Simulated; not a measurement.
Breaking the Si1–F2 bond in SiF (multiplicity 2 held). Energies count from the point at 1.619 Å.


Restricted levels (R-, RO-) in cc, def2 and unpolarised 6-31G sets keep to the state of the molecule at rest. Unrestricted levels (U-) break spin symmetry where that is lower. Left out are points that failed, MP2 points that dive below the minimum, coupled-cluster points behind a jump of the amplitudes or a sharp parting from full CI or MRCI, small-basis points behind a change of solution, and semi-empirical points at long bonds. Levels need not reach the same state.

Cores are frozen in the correlated methods.

The values were computed with Gaussian orbitals. Each number belongs to the level named beside it.

Energies in kcal/mol.

```
R (Å)  U-PBE/cc-pV(T+d)Z  U-r2SCAN/cc-pV(T+d)Z  RO-B3LYP/cc-pV(T+d)Z  U-MP2/cc-pV(T+d)Z  RO-SCS-MP2/cc-pV(T+d)Z
-----  -----------------  --------------------  --------------------  -----------------  ----------------------
1.295               72.6                  68.3                  69.3               69.7                    69.5
1.457               13.4                  11.3                  11.8               11.6                    11.5
1.619                0.0                   0.0                   0.0                0.0                     0.0
1.781                5.3                   7.1                   6.6                7.3                     7.3
1.943               17.9                  21.2                  20.3               22.0                    21.9
2.185               40.3                  45.2                  43.9               47.5                    47.3
2.428               61.6                  67.6                  66.2               72.0                    71.6
2.833               89.6                  96.9                  96.3              129.2                   105.4
3.238              107.3                 113.1                 117.6              138.0                   131.0
3.723              119.0                 122.5                 134.5              140.7                left out
4.371              125.9                 128.2                 147.6              141.6                   173.8
5.180              129.2                 131.1                 155.9              141.8                   185.7
6.475              130.9                 132.3                 161.6              141.8                   183.0
```

Doubts at one or more of the structures used: a spin-contaminated determinant (U-PBE/cc-pV(T+d)Z, U-r2SCAN/cc-pV(T+d)Z, U-MP2/cc-pV(T+d)Z); a restricted determinant that unrestricted orbitals would lower (RO-B3LYP/cc-pV(T+d)Z, RO-SCS-MP2/cc-pV(T+d)Z).
